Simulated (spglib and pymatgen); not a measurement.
This cell was written in a non-standard basis with a shifted origin.

```xyz
37
Lattice="-19.2272 1.9615 -11.3118 0.0000 -3.9230 0.0000 -0.2481 -3.9230 11.3118" Properties=species:S:1:pos:R:3 pbc="T T T"
Er    -7.6027    -4.8165     6.2178
Er    -4.7444    -0.8935    -1.0275
Er    -2.1344    -4.8165     3.0391
Er    -6.3037    -2.8550     2.0494
Er   -14.0125    -2.8550     2.9554
Er   -17.9081    -0.8935    -8.9163
Er    -3.4333    -2.8550     7.2075
Er   -10.8080    -2.8550    -4.4504
Er   -14.9517    -0.8935    -5.0103
Er   -12.6151    -4.8165    -0.3748
Er   -16.3491    -2.8550    -1.6801
S     -5.2371    -4.8165     7.5808
S    -11.2507    -0.8935    -2.7333
S    -10.1105    -4.8165     5.1239
S    -10.5437    -2.8550     0.0144
S     -4.4999    -4.8165     1.6761
S    -12.1436    -4.8165     2.4566
S     -1.4995    -4.8165     7.4813
S     -6.9707    -2.8550     4.5775
S     -6.6102    -2.8550    -0.6711
S    -16.8206    -2.8550    -4.5115
S    -13.2119    -2.8550    -5.6653
S    -17.7135    -2.8550     0.6784
S     -8.2375    -4.8165     1.7756
S    -18.4205    -4.8165    -2.0693
S     -1.1741    -2.8550     1.3480
S    -14.6472    -0.8935    -2.3792
S     -2.7663    -2.8550     4.6794
S    -15.5042    -0.8935    -7.7014
S     -8.3147    -2.8550    -3.4029
S    -18.8538    -2.8550    -7.1788
S     -2.8787    -2.8550    -1.3838
S    -14.3170    -2.8550     0.3243
Sm   -18.9573    -0.8935    -4.9436
Sm    -0.9330    -4.8165    10.4201
Sm    -8.8040    -0.8935    -1.1632
Sm   -10.0069    -2.8550     2.8887
```

Task: Reduce this cell to its standard setting and name the space group.

Result: Monoclinic, point group 2/m, Pearson symbol mS74; the primitive cell holds 37 atoms. Sites, in one of the equivalent choices of origin:

Space group C2/m (No. 12); a = 38.9507 Å, b = 3.9230 Å, c = 11.3145 Å, α = γ = 90.00°, β = 91.26°

```tsv
atom	site	symmetry	x	y	z
Sm	4i	m	0.1043	0.0000	0.0120
Sm	4i	m	0.3671	0.0000	0.3462
Er	4i	m	0.2983	0.5000	0.0577
Er	4i	m	0.4617	0.0000	0.2720
Er	4i	m	0.1576	0.5000	0.3026
Er	4i	m	0.2643	0.0000	0.3521
Er	4i	m	0.0693	0.0000	0.3595
Er	2a	2/m	0.0000	0.0000	0.0000
S	4i	m	0.0881	0.0000	0.7522
S	4i	m	0.1880	0.0000	0.6920
S	4i	m	0.2800	0.0000	0.5900
S	4i	m	0.4460	0.0000	0.4955
S	4i	m	0.1343	0.0000	0.4562
S	4i	m	0.0930	0.5000	0.2100
S	4i	m	0.4523	0.0000	0.0315
S	4i	m	0.3517	0.0000	0.0921
S	4i	m	0.1680	0.0000	0.1508
S	4i	m	0.0078	0.0000	0.2390
S	4i	m	0.2550	0.0000	0.1195
```

The structure is the DFT-relaxed one (GGA, GGA+U or r2SCAN) of Materials Project entry mp-1203078. By spglib and pymatgen, symprec 0.01 Å.
